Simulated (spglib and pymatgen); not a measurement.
# BaDyFe4O7: a form to analyse

An unreduced description of a crystal follows.

```cif
data_BaDyFe4O7
_chemical_formula_sum 'Ba1 Dy1 Fe4 O7'
_space_group_name_H-M_alt 'P 1'
_space_group_IT_number 1
_cell_length_a 6.47699
_cell_length_b 11.28853
_cell_length_c 6.47699
_cell_angle_alpha 29.374
_cell_angle_beta 121.251
_cell_angle_gamma 108.616
loop_
_space_group_symop_operation_xyz
  'x, y, z'
loop_
_atom_site_label
_atom_site_type_symbol
_atom_site_fract_x
_atom_site_fract_y
_atom_site_fract_z
_atom_site_occupancy
Ba1 Ba 0.82893 0.84991 0.58493 1
Dy1 Dy 0.07893 0.09991 0.83493 1
Fe1 Fe 0.48759 0.47914 0.72509 1
Fe2 Fe 0.93966 0.50857 0.63838 1
Fe3 Fe 0.43031 0.96064 0.70481 1
Fe4 Fe 0.45816 0.45129 0.27144 1
O1 O 0.32427 0.85457 0.08027 1
O2 O 0.32893 0.34991 0.08493 1
O3 O 0.85602 0.42178 0.01534 1
O4 O 0.40080 0.27576 0.75804 1
O5 O 0.80412 0.87700 0.95888 1
O6 O 0.83359 0.34525 0.58959 1
O7 O 0.25478 0.82510 0.60746 1
```

Question: Reduce this cell to its standard setting and name the space group.

Answer: Tetragonal, point group -4, Pearson symbol tI26; the primitive cell holds 13 atoms. Sites, in one of the equivalent choices of origin:

Space group I-4 (No. 82); a = b = 6.3541 Å, c = 9.3304 Å, α = β = γ = 90.00°

```json
[
 {"atom": "Ba", "site": "2d", "symmetry": "-4..", "x": "0.5000", "y": "0.0000", "z": "0.2500"},
 {"atom": "Dy", "site": "2a", "symmetry": "-4..", "x": "0.0000", "y": "0.0000", "z": "0.0000"},
 {"atom": "Fe", "site": "8g", "symmetry": "1", "x": "0.0286", "y": "0.2408", "z": "0.3800"},
 {"atom": "O", "site": "8g", "symmetry": "1", "x": "0.7017", "y": "0.1994", "z": "0.0235"},
 {"atom": "O", "site": "4e", "symmetry": "2..", "x": "0.0000", "y": "0.0000", "z": "0.2453"},
 {"atom": "O", "site": "2c", "symmetry": "-4..", "x": "0.0000", "y": "0.5000", "z": "0.2500"}
]
```

Structure: Materials Project mp-1103543, relaxed with DFT. By spglib and pymatgen, symprec 0.01 Å.
